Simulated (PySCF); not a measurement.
C4H4BrF, SMILES C(=CF)=C(Br)C. The structure is a stationary point at PBE-D3(BJ)/def2-SVP. This is a generated structure with no PubChem entry under its InChIKey; it may be hypothetical.

Level of theory: PBE-D3(BJ)/def2-SVP in PySCF 2.14.0.

Harmonic wavenumbers (cm⁻¹): 91, 125, 182, 259, 277, 378, 418, 543, 621, 804, 885, 994, 1042, 1090, 1229, 1329, 1383, 1386, 1435, 2025, 2974, 3059, 3088, 3094. Rotational constants (GHz): 4.132, 1.026, 0.8551; symmetry number 1.

Question: Work out the zero-point energy and the ideal-gas rigid-rotor harmonic-oscillator thermochemistry at 298.15 K and 1 atm.

Answer: ZPE = ½ Σ hcν = ½ × 28709 cm⁻¹ = 41.04 kcal/mol. H − E(el) = 46.05 kcal/mol. Entropy in cal/(mol K): translation 40.95, rotation 28.87, vibration 15.82, total 85.64. G − E(el) = 20.51 kcal/mol. Cp = 25.07 cal/(mol K). Modes under 150 cm⁻¹ make the vibrational entropy uncertain.
